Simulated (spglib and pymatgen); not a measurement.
**Sr2Ge2Se5 structure problem**

Input:

```
CELL_PARAMETERS angstrom
      8.52535     0.00000     0.00000
      0.00000    12.39349     0.00000
     -7.94462     0.00000     9.26296
ATOMIC_POSITIONS crystal
  Sr 0.46280 0.19770 0.52270
  Sr 0.53720 0.80230 0.47730
  Sr 0.53720 0.69770 0.97730
  Sr 0.46280 0.30230 0.02270
  Sr 0.98730 0.33790 0.53280
  Sr 0.01270 0.66210 0.46720
  Sr 0.01270 0.83790 0.96720
  Sr 0.98730 0.16210 0.03280
  Ge 0.48610 0.98120 0.18870
  Ge 0.51390 0.01880 0.81130
  Ge 0.51390 0.48120 0.31130
  Ge 0.48610 0.51880 0.68870
  Ge 0.84110 0.44940 0.83760
  Ge 0.15890 0.55060 0.16240
  Ge 0.15890 0.94940 0.66240
  Ge 0.84110 0.05060 0.33760
  Se 0.90400 0.41070 0.06000
  Se 0.09600 0.58930 0.94000
  Se 0.09600 0.91070 0.44000
  Se 0.90400 0.08930 0.56000
  Se 0.93590 0.20370 0.28060
  Se 0.06410 0.79630 0.71940
  Se 0.06410 0.70370 0.21940
  Se 0.93590 0.29630 0.78060
  Se 0.25460 0.44160 0.46050
  Se 0.74540 0.55840 0.53950
  Se 0.74540 0.94160 0.03950
  Se 0.25460 0.05840 0.96050
  Se 0.67430 0.50880 0.21240
  Se 0.32570 0.49120 0.78760
  Se 0.32570 0.00880 0.28760
  Se 0.67430 0.99120 0.71240
  Se 0.48130 0.21030 0.79530
  Se 0.51870 0.78970 0.20470
  Se 0.51870 0.71030 0.70470
  Se 0.48130 0.28970 0.29530
```

Reduce this cell to its standard setting and name the space group.

Monoclinic, point group 2/m, Pearson symbol mP36; the primitive cell holds 36 atoms. Sites, in one of the equivalent choices of origin:

Space group P2₁/c (No. 14); a = 8.5253 Å, b = 12.3935 Å, c = 12.2032 Å, α = 90.00°, β = 130.62°, γ = 90.00°

```
atom  site  symmetry       x       y       z
----  ----  --------  ------  ------  ------
Sr      4e         1  0.4628  0.3023  0.0227
Sr      4e         1  0.0127  0.6621  0.4672
Ge      4e         1  0.5139  0.4812  0.3113
Ge      4e         1  0.1589  0.5506  0.1624
Se      4e         1  0.9040  0.4107  0.0600
Se      4e         1  0.0641  0.7037  0.2194
Se      4e         1  0.2546  0.4416  0.4605
Se      4e         1  0.3257  0.0088  0.2876
Se      4e         1  0.4813  0.2897  0.2953
```

Structure: Materials Project mp-18112, relaxed with DFT. Worked out with spglib and pymatgen to 0.01 Å.
